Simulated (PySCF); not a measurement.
Be(SeH)(OSiH3) (BeH4OSeSi), SMILES [SiH3][O][Be][SeH].

Geometry: PBE0-D3(BJ)/def2-SVP. The structure was generated by enumeration; whether it is a known compound was not checked. One conformer was computed; it need not be the lowest.

All values below come from C-PCM-B3LYP/def2-SVP (PySCF).

The values are the electrostatic part of the solvation free energy, E(continuum) − E(gas) at the gas-phase geometry, in a cavity of scaled van der Waals radii (PySCF's table); cavitation and dispersion terms are not included. A continuum can't describe solvent molecules that bind to the metal. In vacuum the orbital gap is 6.18 eV. The dipole moment in vacuum is 1.05 D.

Question: Estimate the values in water (ε = 78.36), N,N-dimethylformamide (ε = 37.22), dimethylsulfoxide (ε = 46.83). (Estimate from the structure and the level; the computed values follow.)

Answer: 
| solvent | ε | ΔG(elec) (kcal/mol) | dipole (D) | gap (eV) |
|---|---|---|---|---|
| water | 78.36 | -4.0 | 1.49 | 6.45 |
| N,N-dimethylformamide | 37.22 | -3.9 | 1.48 | 6.45 |
| dimethylsulfoxide | 46.83 | -3.9 | 1.48 | 6.45 |
